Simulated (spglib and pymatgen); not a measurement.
```cif
data_LiMg
_chemical_formula_sum 'Li1 Mg1'
_space_group_name_H-M_alt 'Pm-3m'
_space_group_IT_number 221
_space_group_name_Hall '-P 4 2 3'
_cell_length_a 3.41533
_cell_length_b 3.41533
_cell_length_c 3.41533
_cell_angle_alpha 90.000
_cell_angle_beta 90.000
_cell_angle_gamma 90.000
loop_
_atom_site_label
_atom_site_type_symbol
_atom_site_symmetry_multiplicity
_atom_site_Wyckoff_symbol
_atom_site_fract_x
_atom_site_fract_y
_atom_site_fract_z
_atom_site_occupancy
Li1 Li 1 a 0.00000 0.00000 0.00000 1
Mg1 Mg 1 b 0.50000 0.50000 0.50000 1
```

Task: Which lines does a powder of this crystal give with neutron radiation (λ = 1.5401 Å)?

Result: Simulated powder pattern, neutron, λ = 1.5401 Å (kinematic, ideal powder, no thermal factors, coherent scattering alone; the 30 strongest lines at most, above 1 %, up to 2θ = 90°):

```json
[
 {"2θ (°)": "26.06", "I/Imax (%)": "100", "hkl": "(100)"},
 {"2θ (°)": "37.19", "I/Imax (%)": "23", "hkl": "(110)"},
 {"2θ (°)": "45.97", "I/Imax (%)": "47", "hkl": "(111)"},
 {"2θ (°)": "53.61", "I/Imax (%)": "6.2", "hkl": "(200)"},
 {"2θ (°)": "60.55", "I/Imax (%)": "90", "hkl": "(210)"},
 {"2θ (°)": "67.05", "I/Imax (%)": "18", "hkl": "(211)"},
 {"2θ (°)": "79.24", "I/Imax (%)": "7.2", "hkl": "(220)"},
 {"2θ (°)": "85.13", "I/Imax (%)": "73", "hkl": "(221)+(300)"}
]
```

Coordinates from mp-1094889 of the Materials Project (computed, not measured). (spglib and pymatgen; tolerance 0.01 Å.)
